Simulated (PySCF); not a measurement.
Gas-phase reaction: BF₃ = BF + 2 F

Method: PySCF energies plus ideal-gas RRHO corrections (1 bar). The comparison is the NASA 1993 polynomial table, which mixes measured and estimated data. † marks an energy on the PBE0/def2-TZVP geometry and frequencies; other levels use their own. CCSD(T) freezes the core. 6-31G* has spherical d functions here. Open shells (unrestricted): F (multiplicity 2); the rest are closed-shell singlets. Spin-orbit splitting is ignored; it lowers the true energy and changes the entropy of F. B3LYP is the form with VWN-RPA correlation. CCSD(T) isn't extrapolated to the basis-set limit. The table's entry may be an old estimate for BF (not checked at source).

```tsv
level	ΔH°(298 K), kJ
table	1178.5
B3LYP/6-31G*	…
B3LYP/def2-TZVP†	…
BLYP/def2-TZVP†	1179.4
CCSD(T)/def2-SVP†	…
M06-2X/def2-TZVP†	1202.5
PBE/def2-TZVP†	…
LDA/def2-TZVP†	1398.3
ωB97M-V/def2-TZVP†	1179.1
```

Problem. Complete the blanks.

Solution. 
- B3LYP/6-31G*, ΔH°(298 K), kJ: 1202.2
- B3LYP/def2-TZVP†, ΔH°(298 K), kJ: 1174.2
- CCSD(T)/def2-SVP†, ΔH°(298 K), kJ: 1145.4
- PBE/def2-TZVP†, ΔH°(298 K), kJ: 1218.5
